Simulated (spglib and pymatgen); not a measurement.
```cif
data_H2Ba4Fe2O18V4
_chemical_formula_sum 'Ba4 V4 Fe2 H2 O18'
_space_group_name_H-M_alt 'P21/m'
_space_group_IT_number 11
_space_group_name_Hall '-P 2yb'
_cell_length_a 8.02086
_cell_length_b 6.26774
_cell_length_c 9.32074
_cell_angle_alpha 90.000
_cell_angle_beta 112.935
_cell_angle_gamma 90.000
loop_
_atom_site_label
_atom_site_type_symbol
_atom_site_symmetry_multiplicity
_atom_site_Wyckoff_symbol
_atom_site_fract_x
_atom_site_fract_y
_atom_site_fract_z
_atom_site_occupancy
Ba1 Ba 2 e 0.32010 0.25000 0.41050 1
Ba2 Ba 2 e 0.73520 0.25000 0.24570 1
V1 V 2 e 0.04570 0.75000 0.33320 1
V2 V 2 e 0.43510 0.75000 0.17300 1
Fe1 Fe 2 a 0.00000 0.00000 0.00000 1
H1 H 2 e 0.26540 0.25000 0.01940 1
O1 O 4 f 0.00280 0.51310 0.21750 1
O2 O 4 f 0.50120 0.03000 0.70680 1
O3 O 2 e 0.19070 0.75000 0.04940 1
O4 O 2 e 0.26830 0.75000 0.45750 1
O5 O 2 e 0.17540 0.25000 0.06870 1
O6 O 2 e 0.07900 0.25000 0.55470 1
O7 O 2 e 0.54970 0.75000 0.05140 1
```

### Question
Decompose the zone-centre vibrations into irreducible representations and say which are IR or Raman active.

### Answer
Point group 2/m, 30 atoms in the primitive cell, 90 modes. Γ = 26Ag + 16Bg + 19Au + 29Bu. Acoustic: Au + 2Bu. IR active: 18Au + 27Bu. Raman active: 26Ag + 16Bg. Silent: none. (Labels as in phonopy's character tables, standard setting.)

The structure is the DFT-relaxed one (GGA, GGA+U or r2SCAN) of Materials Project entry mp-1192499. By spglib and pymatgen, symprec 0.01 Å.
